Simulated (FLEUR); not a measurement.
# MnSb: parallel and opposed starts

Aim: find out whether MnSb carries moments, and which collinear order costs least.

Main program and level: FLEUR MaX-R8.1; PBEsol; all-electron FLAPW, Dirac cores, scalar-relativistic bands.

The database entry behind the starting cell differs from later determinations by our own check (a about 0.5 % long), so it need not match the best structure at ambient conditions.

## 1. Set-up

It takes space group P6_3/mmc (No. 194, hexagonal). The conventional cell has a = 4.150 Å, b = 4.150 Å, c = 5.780 Å, α = 90.00°, β = 90.00°, γ = 120.00°. Mn has 6 Sb at 2.80 Å and 2 Mn at 2.89 Å nearest. Sb has 6 Mn at 2.80 Å nearest. Farther neighbours are not listed.

Coordinates:

```cif
data_structure
_symmetry_space_group_name_H-M 'P6_3/mmc'
_symmetry_Int_Tables_number 194
_cell_length_a 4.1500
_cell_length_b 4.1500
_cell_length_c 5.7800
_cell_angle_alpha 90.000
_cell_angle_beta 90.000
_cell_angle_gamma 120.000
_cell_volume 86.21
loop_
_atom_site_label
_atom_site_type_symbol
_atom_site_symmetry_multiplicity
_atom_site_Wyckoff_symbol
_atom_site_fract_x
_atom_site_fract_y
_atom_site_fract_z
_atom_site_occupancy
Mn1 Mn 2 a 0.00000 0.00000 0.00000 1
Sb1 Sb 2 c 0.33333 0.66667 0.25000 1
```

## 2. Run 1 (ferro ++)

The parallel start comes first: it shows whether parallel moments hold.

inpgen writes inp.xml from crystal.txt; cutoffs, mixing, functional, smearing and local orbitals are then set in the file. The k list default-1 (kpts.xml, not shown) is a Γ-centred 8×8×8 mesh; where the ranks do not divide the number of points, some are split in two of half the weight.

inp.xml

```
<?xml version="1.0" encoding="UTF-8" standalone="no"?>
<fleurInput fleurInputVersion="0.39">
   <comment>
      MnSb
   </comment>
   <calculationSetup>
      <cutoffs Kmax="3.6" Gmax="10.8" GmaxXC="10.8" numbands="0"/>
      <scfLoop itmax="90" minDistance="0.00002" maxIterBroyd="15" imix="Anderson" alpha="0.05" precondParam="0.0" spinf="2.0" sdNocoIR="T"/>
      <coreElectrons ctail="T" frcor="F" kcrel="1" coretail_lmax="0"/>
      <xcFunctional name="PBEs" relativisticCorrections="F"/>
      <magnetism jspins="2"/>
      <soc l_soc="F" theta="0.0" phi="0.0" spav="F"/>
      <expertModes spex="0" secvar="F"/>
      <geometryOptimization l_f="F" forcealpha="1.0" forcemix="BFGS" epsdisp="0.00001" epsforce="0.00001"/>
      <ldaU l_linMix="F" mixParam="0.05" spinf="1.0"/>
   </calculationSetup>
   <cell>
      <bzIntegration valenceElectrons="60.0" mode="hist" fermiSmearingEnergy="0.00183747">
         <kPointListSelection listName="default-1"/>
         <xi:include xmlns:xi="http://www.w3.org/2001/XInclude" href="kpts.xml"> </xi:include>
      </bzIntegration>
      <xi:include xmlns:xi="http://www.w3.org/2001/XInclude" href="sym.xml"> </xi:include>
      <bulkLattice scale="1.0">
         <bravaisMatrix>
            <row-1>    7.8423634170900005     0.0000000000000000     0.0000000000000000</row-1>
            <row-2>   -3.9211817085450003     6.7916859448994336     0.0000000000000000</row-2>
            <row-3>    0.0000000000000000     0.0000000000000000    10.9226170001879996</row-3>
         </bravaisMatrix>
      </bulkLattice>
   </cell>
   <atomSpecies>
      <species name="Manganese 3.500" element="Mn" atomicNumber="25">
         <mtSphere radius="2.58" gridPoints="853" logIncrement="0.014"/>
         <atomicCutoffs lmax="10" lnonsphr="8"/>
         <electronConfig flipSpins="F">
            <coreConfig>(1s1/2) (2s1/2) (2p1/2) (2p3/2)</coreConfig>
            <valenceConfig>(3s1/2) (3p1/2) (3p3/2) (4s1/2) (3d3/2) (3d5/2)</valenceConfig>
            <stateOccupation state="(3d3/2)" spinUp="1.25" spinDown="0.75"/>
            <stateOccupation state="(3d5/2)" spinUp="3.0" spinDown="0.0"/>
         </electronConfig>
         <energyParameters s="4" p="4" d="3" f="4"/>
         <lo type="SCLO" l="0" n="3" eDeriv="0"/>
         <lo type="SCLO" l="1" n="3" eDeriv="0"/>
      </species>
      <species name="Antimony (Sb)" element="Sb" atomicNumber="51">
         <mtSphere radius="2.58" gridPoints="853" logIncrement="0.015"/>
         <atomicCutoffs lmax="10" lnonsphr="8"/>
         <electronConfig flipSpins="F">
            <coreConfig>(1s1/2) (2s1/2) (2p1/2) (2p3/2) (3s1/2) (3p1/2) (3p3/2) (4s1/2) (3d3/2) (3d5/2) (4p1/2) (4p3/2)</coreConfig>
            <valenceConfig>(5s1/2) (4d3/2) (4d5/2) (5p1/2) (5p3/2)</valenceConfig>
            <stateOccupation state="(5p1/2)" spinUp="0.500000" spinDown="0.500000"/>
            <stateOccupation state="(5p3/2)" spinUp="1.000000" spinDown="1.000000"/>
         </electronConfig>
         <energyParameters s="5" p="5" d="5" f="4"/>
         <lo type="SCLO" l="2" n="4" eDeriv="0"/>
      </species>
   </atomSpecies>
   <atomGroups>
      <atomGroup species="Manganese 3.500">
         <relPos label="                   1">.0000000000 .0000000000 .0000000000</relPos>
         <relPos label="                   2">.0000000000 .0000000000 1.000/2.000</relPos>
         <force calculate="T" relaxXYZ="TTT"/>
      </atomGroup>
      <atomGroup species="Antimony (Sb)">
         <relPos label="                   3">1.000/3.000 -1.000/3.000 1.000/4.000</relPos>
         <relPos label="                   4">-1.000/3.000 1.000/3.000 -1.000/4.000</relPos>
         <force calculate="T" relaxXYZ="TTT"/>
      </atomGroup>
   </atomGroups>
   <output dos="F" band="F" slice="F">
      <bandDOS minEnergy="-.5*Htr" maxEnergy="0.5*Htr" sigma="0.015" storeEVData="T"/>
      <plotting iplot="0" polar="F">
         <plot TwoD="T" vec1="  1.0  0.0  0.0" vec2="  0.0  1.0  0.0" vec3="  0.0  0.0  1.0" zero="  0.0  0.0  0.0" file="plot"/>
      </plotting>
      <moessbauerParams electricFieldGradient="F" isomerShift="T" coreHyperfine="T" valenceHyperfine="T"/>
   </output>
</fleurInput>
```

crystal.txt

```
MnSb
&input film=F cartesian=F /
4.15000000000  0.00000000000  0.00000000000
-2.07500000000  3.59400542570  0.00000000000
0.00000000000  0.00000000000  5.78000000000
1.8897261246
1.0 1.0 1.0

4
25 0.00000000000  0.00000000000  0.00000000000 : 3.500
25 0.00000000000  0.00000000000  0.50000000000 : 3.500
51 0.33333333333  0.66666666667  0.25000000000
51 0.66666666667  0.33333333333  0.75000000000

&kpt div1=8 div2=8 div3=8 gamma=T /
```

Launch:

```sh
$ OMP_NUM_THREADS=1 inpgen -f crystal.txt > inpgen.log  # inp.xml is then edited as shown
$ OMP_NUM_THREADS=1 mpirun -n 4 fleur_MPI > fleur.log
```

The log of the run:

```text
Welcome to FLEUR        (www.flapw.de)
      MaX-Release 8.1          (www.max-centre.eu)

 ========== k-point set info ==========
 Selected k-point list: default-1
 k-point list type: mesh
 0 x 0 x 0
 Number of k points: 52

 ------------Calculation Setup---------------------------
 Number of MPI-tasks      :            4
 Number of PE/node        :            4
 Number of OMP-threads    :            1
 k-points in parallel     :            4
 pe's per k-point         :            1
 No of k-point loops      :           13
 Eigenvalue solver        :       lapack
 Number of basis functions:          511
 Approximate size of matrices (H+S) per k-point:         0.004 GB
 --------------------------------------------------------
 [... lines of the core solver left out ...]
 Iteration:     1   Distance:       8.50198319 me/bohr^3
 [... lines of the core solver left out ...]
 Iteration:     2   Distance:       6.05258646 me/bohr^3
 [... lines of the core solver left out ...]
 Iteration:     3   Distance:       4.24702432 me/bohr^3
 [... lines of the core solver left out ...]
[... rest left out ...]

--- out.xml (last complete iteration) ---
<iteration numberForCurrentRun="   20" overallNumber="   20">
         <energyParameters units="Htr">
            <atomicEP atomType="1" spin="1" branch="4s" branchLowest="-2.69" branchHighest="1.29" value="0.1498576957"/>
            <atomicEP atomType="1" spin="1" branch="4p" branchLowest="-1.54" branchHighest="1.78" value="0.2845728223"/>
            <atomicEP atomType="1" spin="1" branch="3d" branchLowest="-9.99" branchHighest="0.28" value="0.1875713627"/>
            <atomicEP atomType="1" spin="1" branch="4f" branchLowest="-9.99" branchHighest="2.78" value="0.5978941071"/>
            <loAtomicEP atomType="1" spin="1" branch="3s" branchLowest="-26.81" branchHighest="-2.69" value="-2.6906330613"/>
            <loAtomicEP atomType="1" spin="1" branch="3p" branchLowest="-22.63" branchHighest="-1.54" value="-1.5472069285"/>
            <atomicEP atomType="2" spin="1" branch="5s" branchLowest="-5.00" branchHighest="0.59" value="-0.0773509212"/>
            <atomicEP atomType="2" spin="1" branch="5p" branchLowest="-3.28" branchHighest="1.23" value="0.1694706477"/>
            <atomicEP atomType="2" spin="1" branch="5d" branchLowest="-0.75" branchHighest="2.38" value="0.3859171603"/>
            <atomicEP atomType="2" spin="1" branch="4f" branchLowest="-9.99" branchHighest="1.73" value="0.5376020532"/>
            <loAtomicEP atomType="2" spin="1" branch="4d" branchLowest="-18.48" branchHighest="-0.75" value="-0.7740167760"/>
            <atomicEP atomType="1" spin="2" branch="4s" branchLowest="-2.55" branchHighest="1.39" value="0.1787437090"/>
            <atomicEP atomType="1" spin="2" branch="4p" branchLowest="-1.41" branchHighest="1.88" value="0.3050601512"/>
            <atomicEP atomType="1" spin="2" branch="3d" branchLowest="-9.99" branchHighest="0.41" value="0.2914933009"/>
            <atomicEP atomType="1" spin="2" branch="4f" branchLowest="-9.99" branchHighest="2.88" value="0.6114442077"/>
            <loAtomicEP atomType="1" spin="2" branch="3s" branchLowest="-26.75" branchHighest="-2.55" value="-2.5582925506"/>
            <loAtomicEP atomType="1" spin="2" branch="3p" branchLowest="-22.59" branchHighest="-1.41" value="-1.4172464722"/>
            <atomicEP atomType="2" spin="2" branch="5s" branchLowest="-5.00" branchHighest="0.58" value="-0.0862567815"/>
            <atomicEP atomType="2" spin="2" branch="5p" branchLowest="-3.28" branchHighest="1.23" value="0.1589296483"/>
            <atomicEP atomType="2" spin="2" branch="5d" branchLowest="-0.75" branchHighest="2.38" value="0.3747415702"/>
            <atomicEP atomType="2" spin="2" branch="4f" branchLowest="-9.99" branchHighest="1.73" value="0.5263174779"/>
            <loAtomicEP atomType="2" spin="2" branch="4d" branchLowest="-18.48" branchHighest="-0.75" value="-0.7750805441"/>
         </energyParameters>
         <bandgap value="0.0132616830" units="eV"/>
         <sumValenceSingleParticleEnergies value="-40.4736714644" units="Htr"/>
         <FermiEnergy value="0.2782590748" units="Htr"/>
         <valenceDensity>
            <mtCharges spin="1">
               <mtCharge atomType="1" total="8.8035703" s="1.2232731" p="3.2201790" d="4.3463151" f="0.0112695"/>
               <mtCharge atomType="2" total="6.4355136" s="0.6719719" p="0.7302207" d="5.0165876" f="0.0132059"/>
            </mtCharges>
            <mtCharges spin="2">
               <mtCharge atomType="1" total="5.3249715" s="1.1757984" p="3.1912746" d="0.9443483" f="0.0109566"/>
               <mtCharge atomType="2" total="6.5795844" s="0.6613572" p="0.9078264" d="5.0030541" f="0.0060155"/>
            </mtCharges>
            <spinDependentCharge spin="1" total="33.3485069" interstitial="2.8703389" mtSpheres="30.4781680"/>
            <spinDependentCharge spin="2" total="26.6514931" interstitial="2.8423813" mtSpheres="23.8091119"/>
            <totalCharge value="59.9999999999"/>
         </valenceDensity>
         <allElectronCharges>
            <spinDependentCharge spin="1" total="79.3485152" interstitial="2.8711992" mtSpheres="76.4773160"/>
            <spinDependentCharge spin="2" total="72.6514847" interstitial="2.8432508" mtSpheres="69.8082340"/>
            <totalCharge value="151.9999999751"/>
         </allElectronCharges>
         <magneticMomentsInMTSpheres units="muBohr">
            <globalMagMoment atomType="1" vec="0.00000   0.00000   3.47861"/>
            <localMagMoment atomType="1" vec="0.00000   0.00000   3.47861"/>
            <globalMagMoment atomType="2" vec="0.00000   0.00000  -0.14407"/>
            <localMagMoment atomType="2" vec="0.00000   0.00000  -0.14407"/>
         </magneticMomentsInMTSpheres>
         <moessbauerParams unitsHFF="kG" unitsIS="e/bohr^3" unitsEFG="Htr/bohr^2">
            <coreHyperfineField atomType="1" hffTotal="-716.93223" isTotal="13018.97936">
               <shell n="1" l="0" hff="-10.27892" isomerShift="11911.64188"/>
               <shell n="2" l="0" hff="-708.42296" isomerShift="1101.82695"/>
               <shell n="2" l="1" hff="1.76965" isomerShift="5.51053"/>
            </coreHyperfineField>
            <coreHyperfineField atomType="2" hffTotal="0.90890" isTotal="212363.33785">
               <shell n="1" l="0" hff="9.82951" isomerShift="184702.91455"/>
               <shell n="2" l="0" hff="-3.43974" isomerShift="21815.15607"/>
               <shell n="2" l="1" hff="0.18084" isomerShift="549.65349"/>
               <shell n="3" l="0" hff="-1.08605" isomerShift="4273.52196"/>
               <shell n="3" l="1" hff="0.01872" isomerShift="116.55916"/>
               <shell n="4" l="0" hff="-5.02215" isomerShift="883.22462"/>
               <shell n="3" l="2" hff="0.00043" isomerShift="0.00002"/>
               <shell n="4" l="1" hff="0.42734" isomerShift="22.30798"/>
            </coreHyperfineField>
            <isomerShift atomType="1" nucleusRadius="0.0000898" averageDensity="13181.41172"/>
            <isomerShift atomType="2" nucleusRadius="0.0001171" averageDensity="212453.00908"/>
         </moessbauerParams>
         <totalEnergy value="   -15276.7579321836" units="Htr">
            <sumOfEigenvalues value="    -9189.8263528224">
               <coreElectrons value="-9149.3526813581"/>
               <valenceElectrons value="-40.4736714644"/>
            </sumOfEigenvalues>
            <densityCoulombPotentialIntegral value="-24634.3055835380"/>
            <densityEffectivePotentialIntegral value="-25209.9606722516"/>
            <chargeDenXCDenIntegral value="-438.2323692800"/>
            <FockExchangeEnergyValence value="0.0000000000"/>
            <FockExchangeEnergyCore value="0.0000000000"/>
            <atomTypeDependentContributions atomType="1">
               <electronNucleiInteractionDifferentMTs value="2763.1287494262"/>
               <MadelungTerm value="-15.3575526393"/>
            </atomTypeDependentContributions>
            <atomTypeDependentContributions atomType="2">
               <electronNucleiInteractionDifferentMTs value="15712.1938382786"/>
               <MadelungTerm value="-50.8269502196"/>
            </atomTypeDependentContributions>
            <tkbTimesEntropy value="0.0006663941"/>
            <freeEnergy value="-15276.7585985777"/>
            <extrapolationTo0K value="-15276.7582653807"/>
         </totalEnergy>
         <densityConvergence units="me/bohr^3">
            <chargeDensity spin="1" distance="0.0000071603"/>
            <chargeDensity spin="2" distance="0.0000096541"/>
            <overallChargeDensity distance="0.0000111108"/>
            <spinDensity distance="0.0000128644"/>
         </densityConvergence>
      </iteration>
```

The job ended after 58 s (4 MPI ranks of AMD EPYC 7R13 (Zen 3), shared host; peak memory 0.31 GiB; 3.9 min of CPU time).

Spin moment in the muffin-tin sphere by atom:

```
atom  spin moment in the muffin-tin sphere (μB)
 Mn1                                       3.48
 Mn2                                       3.48
 Sb3                                      -0.14
 Sb4                                      -0.14
```

Read from the output:

- free energy: -415701.7788 eV
- program's band gap on this mesh (in a metal only a level spacing): 0.01326 eV
- magnetization: 6.697 μB
- final state: ferromagnetic, with opposed induced moments

After 20 cycles the largest moment stands at 3.48 μB.

[end of part 1 of 3]

[Logs and program files are shortened in this print: banners, set-up blocks, solver, clock and traceback lines can be left out without a mark of their own.]

[Logs are printed without paths, hosts, clocks, repeated set-up lines and the standing remarks that a program may print on its own settings, such as how far it seeks lower states.]

[Hosts, paths, dates, database ids (printed as entryN), source tags and the programs' standing remarks are cut or masked in the printed files.]

[Where a cell is said to come from a database of computed structures, the database is the Materials Project.]
